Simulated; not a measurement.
## The gap of MoSeS (layered bulk) (P6_3mc): a ladder of methods and an error budget

Aim: a best estimate of the quasiparticle gap of MoSeS (layered bulk) (P6_3mc), with each correction and its cost laid out.

Main program and level: unnamed code; density functionals, hybrids, G0W0, plane waves, PAW.

This is a report of a sequence of runs, with most program output left out.

The structure was built from a prototype and need not be the compound's stable phase.

## Step 1: Starting point

It takes space group P6_3mc (No. 186, hexagonal). Conventional cell: a = 3.252 Å, b = 3.252 Å, c = 12.780 Å, α = 90.00°, β = 90.00°, γ = 120.00°. Mo has 3 Se at 2.48 Å and 3 S at 2.48 Å nearest. Nearest to S lie 3 Mo at 2.48 Å. Se has 3 Mo at 2.48 Å nearest. Farther neighbours and most contacts between anions are not listed.

The start is a generated structure, not a measured one.

## Step 2: Relaxing the structure

Gaps follow bond lengths, so the structure is brought to rest first.

This step: DFT, PBE-D3(BJ), plane waves, PAW; PAW set soft_1.

The input, input.yaml:

```yaml
crystal:
  lattice:
    - [3.2525, 0.0, 0.0]
    - [-1.62625, 2.8167476258, 0.0]
    - [0.0, 0.0, 12.7800000008]
  atoms:
    - { symbol: Mo, position: [0.3333333333, 0.6666666667, 0.25] }
    - { symbol: S, position: [0.6666666667, 0.3333333333, 0.3767605634] }
    - { symbol: Se, position: [0.6666666667, 0.3333333333, 0.1232394366] }
    - { symbol: Mo, position: [0.6666666667, 0.3333333333, 0.75] }
    - { symbol: S, position: [0.3333333333, 0.6666666667, 0.8767605634] }
    - { symbol: Se, position: [0.3333333333, 0.6666666667, 0.6232394366] }
kpoints:
  mp_grid: { grid: [9, 9, 2] }
hamiltonian:
  xc: pbe
  dispersion: d3bj
  pseudopotentials: { kind: paw, paw: { folder: soft_1 } }
scf:
  occupations: { method: fermi_dirac, width: 0.02 }
relax:
  f_tol: 0.01
  max_steps: 100
  cell: {}
```

Started as:

```
> dft run input.yaml --threads 3 --pin off --max-ram 92160MiB --backend cuda --events-out ev --progress --plain --runs-dir out --devices 1 --max-vram 13GiB
```

It took 17 s on 1 × NVIDIA H100 80GB HBM3 (shared by 6 runs) with 3 threads of AMD EPYC 7R13 (Zen 3), shared host; peak memory 0.99 GiB.

Relaxation path:

| step | energy less that of the first step (eV) | largest force component (eV/Å) | pressure (GPa) | volume (Å³) |
| --- | --- | --- | --- | --- |
| 1 | 0.0000 | 2.4431 | -2.70 | 117.08 |
| 2 | -0.1387 | 0.8548 | 2.65 | 104.52 |
| 3 | -0.2602 | 0.3983 | -0.82 | 112.40 |
| 4 | -0.2760 | 0.0319 | -0.11 | 110.57 |
| 5 | -0.2763 | 0.0120 | 0.07 | 110.60 |
| 6 | -0.2763 | 0.0007 | 0.01 | 110.58 |
| 7* | -0.2752 | 0.0008 | 0.01 | 110.58 |

Relaxation steps marked * repeat the geometry before them on a plane-wave basis chosen anew for their cell, so energy and pressure can jump there.

The run keeps the 12 symmetry operations that it works with, so distortions that break them were not tested.

| conventional cell, symmetrised | before | after | change |
| --- | --- | --- | --- |
| a (Å) | 3.252 | 3.212 | -1.3 % |
| b (Å) | 3.252 | 3.212 | -1.3 % |
| c (Å) | 12.780 | 12.378 | -3.1 % |
| volume (Å³/atom) | 19.51 | 18.43 | -5.6 % |

The atoms that moved most (Å, as changes of fractional coordinates times the final cell):

| atom | dx | dy | dz | length |
| --- | --- | --- | --- | --- |
| Se3 | 0.000 | 0.000 | -0.082 | 0.082 |
| Se6 | 0.000 | 0.000 | -0.082 | 0.082 |
| Mo1 | 0.000 | 0.000 | 0.061 | 0.061 |
| Mo4 | 0.000 | 0.000 | 0.061 | 0.061 |
| S2 | 0.000 | 0.000 | 0.021 | 0.021 |
| S5 | 0.000 | 0.000 | 0.021 | 0.021 |

Final coordinates:

```cif
data_structure
_symmetry_space_group_name_H-M 'P 1'
_symmetry_Int_Tables_number 1
_cell_length_a 3.2117
_cell_length_b 3.2117
_cell_length_c 12.3783
_cell_angle_alpha 90.000
_cell_angle_beta 90.000
_cell_angle_gamma 120.000
_cell_volume 110.58
loop_
_atom_site_label
_atom_site_type_symbol
_atom_site_fract_x
_atom_site_fract_y
_atom_site_fract_z
_atom_site_occupancy
Mo1 Mo 0.33333 0.66667 0.25490 1
S2 S 0.66667 0.33333 0.37847 1
Se3 Se 0.66667 0.33333 0.11663 1
Mo4 Mo 0.66667 0.33333 0.75490 1
S5 S 0.33333 0.66667 0.87847 1
Se6 Se 0.33333 0.66667 0.61663 1
```

## Step 3: PBE bands

Levels along a band path, at the cheap level, show where the edges lie and whether the meshes to come will hold them.

This step: DFT, PBE, plane waves, PAW; PAW set soft_1.

The input, input.yaml:

```yaml
crystal:
  lattice:
    - [3.2117081741, 0.0, 0.0]
    - [-1.605854087, 2.7814208683, 0.0]
    - [0.0, 0.0, 12.3783241686]
  atoms:
    - { symbol: Mo, position: [0.3333333333, 0.6666666667, 0.254899599] }
    - { symbol: S, position: [0.6666666667, 0.3333333333, 0.3784740593] }
    - { symbol: Se, position: [0.6666666667, 0.3333333333, 0.1166263416] }
    - { symbol: Mo, position: [0.6666666667, 0.3333333333, 0.754899599] }
    - { symbol: S, position: [0.3333333333, 0.6666666667, 0.8784740593] }
    - { symbol: Se, position: [0.3333333333, 0.6666666667, 0.6166263416] }
kpoints:
  mp_grid: { grid: [12, 12, 2] }
  band_path:
    path:
      - [[0.0, 0.0, 0.0], [0.5, 0.0, 0.0], [0.33333333, 0.33333333, 0.0], [0.0, 0.0, 0.0], [0.0, 0.0, 0.5], [0.5, 0.0, 0.5], [0.33333333, 0.33333333, 0.5], [0.0, 0.0, 0.5]]
      - [[0.5, 0.0, 0.5], [0.5, 0.0, 0.0]]
      - [[0.33333333, 0.33333333, 0.5], [0.33333333, 0.33333333, 0.0]]
    npoints: 10
hamiltonian:
  xc: pbe
  pseudopotentials: { kind: paw, paw: { folder: soft_1 } }
scf:
  occupations: { method: fermi_dirac, width: 0.02 }
  n_extra_bands: 6
output:
  eigenvalues: true
  forces: true
  stress: true
  write_density: true
  write_potential: true
  elf: true
  volumetric_format: npy
```

The job ended after 8.8 s (1 × NVIDIA H100 80GB HBM3 (shared by 6 runs) with 3 threads; peak memory 1 GiB).

This step gave:

```yaml
pressure: 4.106 GPa
filled_bands: 36
gap: 0.7083 eV
valence_top_at: Γ
conduction_bottom_at: k = (0.167, 0.167, 0.000)
least_direct_gap: 1.592 eV
```

The gap is indirect, with the least direct gap 0.88 eV higher. The pressure of 4 GPa says that this functional would expand the cell; it is kept.

The electronic bands at the labelled points (eV, zero at the top of the highest nominally filled band):

| point | band 33 | band 34 | band 35 | band 36 | band 37 | band 38 | band 39 | band 40 |
| --- | --- | --- | --- | --- | --- | --- | --- | --- |
| Γ | -1.73 | -1.50 | -0.70 | 0.00 | 2.21 | 2.21 | 2.22 | 2.22 |
| halfway | -1.95 | -1.69 | -1.38 | -1.29 | 1.07 | 1.61 | 1.82 | 1.91 |
| M | -1.46 | -1.40 | -1.26 | -1.17 | 1.55 | 1.60 | 1.81 | 2.16 |
| halfway | -2.73 | -2.26 | -1.00 | -0.77 | 1.37 | 1.52 | 2.12 | 2.16 |
| K | -2.59 | -2.59 | -0.74 | -0.53 | 1.06 | 1.06 | 1.56 | 2.69 |
| halfway | -1.81 | -1.67 | -1.26 | -1.25 | 0.71 | 1.52 | 1.66 | 1.75 |
| Γ | -1.73 | -1.50 | -0.70 | 0.00 | 2.21 | 2.21 | 2.22 | 2.22 |
| halfway | -1.74 | -1.74 | -0.47 | -0.05 | 2.21 | 2.21 | 2.22 | 2.22 |
| A | -1.76 | -1.76 | -0.20 | -0.20 | 2.21 | 2.21 | 2.21 | 2.21 |
| halfway | -1.99 | -1.99 | -1.32 | -1.32 | 1.43 | 1.43 | 1.74 | 1.74 |
| L | -1.32 | -1.32 | -1.31 | -1.31 | 1.57 | 1.57 | 2.00 | 2.00 |
| halfway | -2.57 | -2.57 | -0.88 | -0.88 | 1.45 | 1.45 | 2.19 | 2.19 |
| H | -2.83 | -2.83 | -0.65 | -0.65 | 1.07 | 1.07 | 2.10 | 2.10 |
| halfway | -1.79 | -1.79 | -1.27 | -1.27 | 1.08 | 1.08 | 1.77 | 1.77 |
| A | -1.76 | -1.76 | -0.20 | -0.20 | 2.21 | 2.21 | 2.21 | 2.21 |
| jump to L | -1.32 | -1.32 | -1.31 | -1.31 | 1.57 | 1.57 | 2.00 | 2.00 |
| halfway | -1.42 | -1.37 | -1.27 | -1.22 | 1.55 | 1.59 | 1.87 | 2.12 |
| M | -1.46 | -1.40 | -1.26 | -1.17 | 1.55 | 1.60 | 1.81 | 2.16 |
| jump to H | -2.83 | -2.83 | -0.65 | -0.65 | 1.07 | 1.07 | 2.10 | 2.10 |
| halfway | -2.68 | -2.68 | -0.72 | -0.57 | 1.06 | 1.06 | 1.71 | 2.54 |
| K | -2.59 | -2.59 | -0.74 | -0.53 | 1.06 | 1.06 | 1.56 | 2.69 |

Valence density in the ac plane at fractional y = 0.333, with atoms of S and Se and Mo within 0.2 Å of it. It is the smooth field of the valence electrons, not physical close to the nuclei.

Ten steps, logarithmic in the rise over the least value, from '_' (0 e/Å³) to '@' (29 e/Å³), each cell a mean:
```
__________________________________
__..........______________________
....::::::........____________....
....::::::............::::........
..............::--==++++++++==--::
............::--++************==--
..............--==++********++--::
................::::------::::....
..::::::::::......................
....::::::......________________..
__..........______________________
__________________________________
__________________............____
____________....::::--------::::..
....______....::----::..::::----::
......__....::::------::::----::::
................::::::::::::::::..
..::::::::::......................
....::::::........................
..............::::::--------::::..
....____....::::--**%%@@@@##++--::
....______....::--**%%@@@@##++--::
____________....::::--------::....
____________________........______
```
Columns run along a (3.2 Å), rows up along c (12.4 Å). Atoms in or near the plane, at fractional coordinates: S at (0.67, 0.38), Se at (0.67, 0.12), Mo at (0.67, 0.75).

ELF in the ac plane at fractional y = 0.333, with atoms of S and Se and Mo within 0.2 Å of it. It is the smooth field of the valence electrons, not physical close to the nuclei.

Values, 24 rows by 14 columns, each cell a mean:
```
0.19 0.29 0.35 0.33 0.25 0.14 0.08 0.05 0.06 0.07 0.06 0.05 0.06 0.09
0.58 0.69 0.72 0.71 0.63 0.47 0.29 0.15 0.07 0.05 0.06 0.09 0.19 0.37
0.71 0.75 0.76 0.76 0.73 0.63 0.48 0.31 0.19 0.15 0.16 0.22 0.37 0.56
0.63 0.70 0.72 0.71 0.66 0.54 0.38 0.27 0.24 0.25 0.24 0.24 0.30 0.45
0.30 0.42 0.49 0.46 0.36 0.26 0.31 0.47 0.60 0.65 0.63 0.54 0.39 0.26
0.21 0.23 0.29 0.26 0.20 0.30 0.56 0.70 0.64 0.48 0.55 0.69 0.66 0.43
0.22 0.28 0.35 0.33 0.24 0.25 0.43 0.62 0.68 0.65 0.67 0.66 0.54 0.32
0.47 0.56 0.59 0.58 0.52 0.39 0.29 0.28 0.34 0.39 0.37 0.30 0.27 0.33
0.67 0.69 0.69 0.69 0.67 0.61 0.49 0.35 0.24 0.20 0.21 0.27 0.41 0.56
0.67 0.72 0.73 0.72 0.69 0.60 0.46 0.29 0.17 0.12 0.13 0.20 0.36 0.54
0.54 0.65 0.69 0.68 0.60 0.43 0.26 0.12 0.06 0.04 0.04 0.07 0.16 0.33
0.14 0.22 0.27 0.26 0.19 0.11 0.07 0.08 0.11 0.14 0.13 0.10 0.07 0.08
0.15 0.06 0.03 0.04 0.10 0.27 0.49 0.68 0.79 0.84 0.82 0.75 0.60 0.38
0.51 0.21 0.08 0.11 0.36 0.69 0.84 0.88 0.86 0.84 0.85 0.88 0.87 0.79
0.65 0.35 0.17 0.22 0.52 0.77 0.81 0.62 0.26 0.09 0.14 0.44 0.75 0.82
0.57 0.31 0.17 0.21 0.44 0.71 0.80 0.72 0.47 0.28 0.35 0.60 0.78 0.78
0.26 0.18 0.16 0.17 0.22 0.36 0.52 0.63 0.66 0.64 0.65 0.65 0.59 0.45
0.22 0.31 0.37 0.35 0.28 0.20 0.20 0.22 0.25 0.26 0.26 0.24 0.21 0.18
0.21 0.22 0.24 0.23 0.22 0.24 0.30 0.35 0.38 0.38 0.38 0.37 0.33 0.26
0.42 0.24 0.15 0.18 0.33 0.54 0.66 0.68 0.64 0.60 0.62 0.67 0.69 0.62
0.63 0.40 0.24 0.29 0.53 0.71 0.73 0.60 0.36 0.21 0.26 0.48 0.68 0.74
0.63 0.36 0.18 0.23 0.51 0.73 0.76 0.66 0.46 0.33 0.38 0.56 0.73 0.76
0.47 0.20 0.08 0.11 0.33 0.64 0.78 0.84 0.85 0.84 0.84 0.85 0.82 0.73
0.12 0.05 0.04 0.04 0.08 0.20 0.37 0.53 0.65 0.70 0.68 0.60 0.46 0.28
```
Columns run along a (3.2 Å), rows up along c (12.4 Å). Atoms in or near the plane, at fractional coordinates: S at (0.67, 0.38), Se at (0.67, 0.12), Mo at (0.67, 0.75).

## Step 4: PBE+SOC

Spin-orbit coupling can split or shift the edges; a non-collinear run measures by how much.

This step: DFT, PBE with spin-orbit coupling, plane waves, PAW; PAW set soft_1.

The input, input.yaml:

```yaml
crystal:
  lattice:
    - [3.2117081741, 0.0, 0.0]
    - [-1.605854087, 2.7814208683, 0.0]
    - [0.0, 0.0, 12.3783241686]
  atoms:
    - { symbol: Mo, position: [0.3333333333, 0.6666666667, 0.254899599] }
    - { symbol: S, position: [0.6666666667, 0.3333333333, 0.3784740593] }
    - { symbol: Se, position: [0.6666666667, 0.3333333333, 0.1166263416] }
    - { symbol: Mo, position: [0.6666666667, 0.3333333333, 0.754899599] }
    - { symbol: S, position: [0.3333333333, 0.6666666667, 0.8784740593] }
    - { symbol: Se, position: [0.3333333333, 0.6666666667, 0.6166263416] }
kpoints:
  mp_grid: { grid: [12, 12, 2] }
  band_path:
    path:
      - [0.0, 0.0, 0.0]
      - [0.5, 0.0, 0.0]
      - [0.33333333, 0.33333333, 0.0]
      - [0.0, 0.0, 0.5]
      - [0.5, 0.0, 0.5]
      - [0.33333333, 0.33333333, 0.5]
      - [0.1666666667, 0.1666666667, 0.0]
    npoints: 1
hamiltonian:
  xc: pbe
  pseudopotentials: { kind: paw_fr, paw: { folder: soft_1 } }
scf:
  occupations: { method: fermi_dirac, width: 0.02 }
  n_extra_bands: 12
magnetization:
  noncollinear: true
  spin_orbit: true
output:
  eigenvalues: true
  forces: true
  stress: true
```

The job ended after 11 s (1 × NVIDIA H100 80GB HBM3 (shared by 6 runs) with 3 threads; peak memory 1.1 GiB; 16 s of CPU time).

Numbers from this step:

| Quantity | Value |
| --- | --- |
| pressure | 4.123 GPa |
| gap | 0.6990 eV |
| valence top at | Γ |
| conduction bottom at | k = (0.167, 0.167, 0.000) |
| least direct gap | 1.548 eV |

The gap stands −0.01 eV against PBE.

## Step 5: HSE06

The screened hybrid is the usual rung above semilocal functionals: a quarter of exact exchange, cut off beyond a few ångström.

This step: DFT, HSE06, plane waves, PAW; PAW set soft_1.

Changes to input.yaml since step 4:

```diff
@@ -13,3 +13,3 @@
 kpoints:
-  mp_grid: { grid: [12, 12, 2] }
+  mp_grid: { grid: [6, 6, 2] }
   band_path:
@@ -25,13 +25,8 @@
 hamiltonian:
-  xc: pbe
-  pseudopotentials: { kind: paw_fr, paw: { folder: soft_1 } }
+  xc: hse06
+  pseudopotentials: { kind: paw, paw: { folder: soft_1 } }
 scf:
-  occupations: { method: fermi_dirac, width: 0.02 }
-  n_extra_bands: 12
-magnetization:
-  noncollinear: true
-  spin_orbit: true
+  occupations: { method: fixed }
+  n_extra_bands: 6
 output:
   eigenvalues: true
-  forces: true
-  stress: true
```

Wall time 33 s (1 × NVIDIA H100 80GB HBM3 (shared by 6 runs) with 3 threads); peak memory 1.4 GiB; 49 s of CPU time.

This step gave:

```yaml
gap: 1.211 eV
valence_top_at: Γ
conduction_bottom_at: k = (0.167, 0.167, 0.000)
least_direct_gap: 2.053 eV
```

The gap stands +0.50 eV against PBE.

## Step 6: G0W0, 9×9×2 mesh, 116 empty bands, screening to 60 eV, PAW set soft_1 files

Now the one-shot GW correction: screening in the RPA, then the self-energy of the levels asked for. This step takes PAW set soft_1 files.

This step: G0W0 on PBE, plane waves, PAW; PAW set soft_1.

Changes to input.yaml since step 5:

```diff
@@ -13,15 +13,5 @@
 kpoints:
-  mp_grid: { grid: [6, 6, 2] }
-  band_path:
-    path:
-      - [0.0, 0.0, 0.0]
-      - [0.5, 0.0, 0.0]
-      - [0.33333333, 0.33333333, 0.0]
-      - [0.0, 0.0, 0.5]
-      - [0.5, 0.0, 0.5]
-      - [0.33333333, 0.33333333, 0.5]
-      - [0.1666666667, 0.1666666667, 0.0]
-    npoints: 1
+  mp_grid: { grid: [9, 9, 2] }
 hamiltonian:
-  xc: hse06
+  xc: pbe
   pseudopotentials: { kind: paw, paw: { folder: soft_1 } }
@@ -29,4 +19,7 @@
   occupations: { method: fixed }
-  n_extra_bands: 6
-output:
-  eigenvalues: true
+gw:
+  n_empty_bands: 116
+  ecut_chi: 60
+  qp_bands: [v2, c2]
+  qp_kpoints: band_edges
+  screening: { model: contour_deformation }
```

The job ended after 60 s (1 × NVIDIA H100 80GB HBM3 (shared by 6 runs) with 3 threads; peak memory 1.3 GiB; 1.7 min of CPU time).

This step gave:

| Property | Result |
| --- | --- |
| bands summed | 152 |
| RPA ε∞ on this mesh (eigenvalues) | 7.972, 16.39, 16.39 |
| plane waves in the screening matrix | 111 |
| G0W0 gap on the mesh | 1.016 eV |
| k of the valence top | 0, 0, 0 |
| k of the conduction bottom | 0.1111, 0.2222, 0 |
| starting gap on the mesh | 0.7897 eV |
| least direct G0W0 gap on the computed points | 1.982 eV |

The gap on the mesh goes from 0.79 eV to 1.02 eV, a correction of +0.23 eV. Between the two edge states, bare exchange in place of the xc potential would open the gap by 4.51 eV, and correlation takes back 4.28 eV. The start differs from the 0.71 eV found before because this mesh misses an edge.

## Step 7: G0W0, 9×9×2 mesh, 461 empty bands, screening to 150 eV, PAW set soft_1 files

Another rung: the empty bands reach about as high as the screening cutoff, so the two stay in balance.

Changes to input.yaml since step 6:

```diff
@@ -20,4 +20,4 @@
 gw:
-  n_empty_bands: 116
-  ecut_chi: 60
+  n_empty_bands: 461
+  ecut_chi: 150.0
   qp_bands: [v2, c2]
```

It took 2.8 min on 1 × NVIDIA H100 80GB HBM3 (shared by 6 runs) with 3 threads; peak memory 2.6 GiB; 5.1 min of CPU time.

Numbers from this step:

```
bands summed                                 : 497
RPA ε∞ on this mesh (eigenvalues)            : 7.893, 15.78, 15.78
plane waves in the screening matrix          : 463
q-points in the mesh                         : 162
G0W0 gap on the mesh                         : 1.100 eV
k of the valence top                         : 0, 0, 0
k of the conduction bottom                   : 0.1111, 0.2222, 0
starting gap on the mesh                     : 0.7897 eV
Z at the valence top                         : 0.7384
Z at the conduction bottom                   : 0.7483
least direct G0W0 gap on the computed points : 1.973 eV
```

Against the run with 9×9×2 mesh, 116 empty bands, screening to 60 eV, PAW set soft_1 files, the gap moves by +0.08 eV.

Limits: finite bands, cutoff and mesh; no spin-orbit coupling. v1 is the top filled band, c1 the lowest empty one. The levels before and after the correction (eV, zero at the valence-band top of each column):

|  | conduction bottom | valence top |
| --- | --- | --- |
| Kohn-Sham | 0.79 | 0.00 |
| G0W0 | 1.10 | 0.00 |

|  | level | occupation | energy (eV) |
| --- | --- | --- | --- |
| Kohn-Sham | Γ v2 | 2 | -0.699 |
| Kohn-Sham | Γ v1 | 2 | 0.000 |
| Kohn-Sham | Γ c1-c2 | 0 | 2.209 |
| Kohn-Sham | (0.111 0.222 0) v2 | 2 | -1.316 |
| Kohn-Sham | (0.111 0.222 0) v1 | 2 | -1.290 |
| Kohn-Sham | (0.111 0.222 0) c1 | 0 | 0.790 |
| Kohn-Sham | (0.111 0.222 0) c2 | 0 | 1.585 |
| G0W0 | Γ v2 | 2 | -0.973 |
| G0W0 | Γ v1 | 2 | 0.000 |
| G0W0 | Γ c1-c2 | 0 | 2.558 |
| G0W0 | (0.111 0.222 0) v2 | 2 | -1.356 |
| G0W0 | (0.111 0.222 0) v1 | 2 | -1.398 |
| G0W0 | (0.111 0.222 0) c1 | 0 | 1.100 |
| G0W0 | (0.111 0.222 0) c2 | 0 | 1.961 |

The parts of the quasiparticle energy at the two band edges (eV; QP = start + Σx + Σc − Vxc):

| run | edge | start | Σx | Σc | Vxc | Z | QP |
| --- | --- | --- | --- | --- | --- | --- | --- |
| 152 bands | valence top | 12.15 | -19.66 | 0.89 | -19.22 | 0.75 | 12.60 |
| 152 bands | conduction bottom | 12.94 | -13.74 | -3.40 | -17.81 | 0.76 | 13.61 |
| 497 bands | valence top | 12.15 | -19.66 | 0.36 | -19.22 | 0.74 | 12.07 |
| 497 bands | conduction bottom | 12.94 | -13.74 | -3.84 | -17.81 | 0.75 | 13.17 |

## Step 8: The ladder

Times are wall times on 1 × NVIDIA H100 80GB HBM3 (shared by 6 runs) with 3 threads of AMD EPYC 7R13 (Zen 3), shared host, good to a factor of about two. G0W0 rows are gaps on the mesh, lowered by the amount that the mesh misses the start's edges, a rough step that assumes the same correction there.

| level | gap (eV) | least direct gap (eV) | time |
| --- | --- | --- | --- |
| PBE | 0.71 | 1.59 | 8.8 s |
| PBE+SOC | 0.70 | 1.55 | 11 s |
| HSE06 | 1.21 | 2.05 | 33 s |
| G0W0@PBE (116 empty bands) | 0.93 | - | 60 s |
| G0W0@PBE (461 empty bands) | 1.02 | - | 2.8 min |

## Step 9: Adding up the best estimate

| term | eV | running total (eV) |
| --- | --- | --- |
| G0W0 on the mesh, top rung | 1.100 | 1.100 |
| to the limit, by a line in one over the bands through the two top rungs | +0.037 | 1.138 |
| band edges off the mesh | −0.081 | 1.056 |
| spin-orbit change, from PBE | −0.009 | 1.047 |

## Step 10: Summary of results

| Property | Result |
| --- | --- |
| PBE gap | 0.71 eV, indirect |
| HSE06 | 1.21 eV |
| G0W0, top rung on the mesh | 1.10 eV |
| best estimate, G0W0@PBE with spin-orbit change | 1.05 eV |
| GW settings of the top rung | 9×9×2 mesh, 461 empty bands, screening to 150 eV, PAW set soft_1 files |
| known limits | one-shot GW, static lattice; one k mesh, untested |

In words: The best estimate for G0W0@PBE is 1.05 eV, indirect by PBE+SOC, against 0.70 eV at the start (both with spin-orbit coupling). The limit rests on the two highest rungs, unchecked by another pair. The term for edges off the mesh assumes that the correction there equals that on the mesh, which is rough. Among the functionals HSE06 comes nearest: +0.15 eV from the estimate without its spin-orbit term (1.06 eV). All runs took 5 min, 77 % of it in G0W0.

[Paths, hosts, dates, memory and timing lines, banners, echoed tables and standing remarks are left out of the program output.]

[Logs are printed without paths, hosts, clocks, repeated set-up lines and the standing remarks that a program may print on its own settings, such as how far it seeks lower states.]

[Runs of the session that timed out or met a known fault of the program may be left out.]

[Cells called generated may have been cut or substituted from an entry of the Crystallography Open Database or the Materials Project.]

[Hosts, paths, dates, database ids (printed as entryN), source tags and the programs' standing remarks are cut or masked in the printed files.]
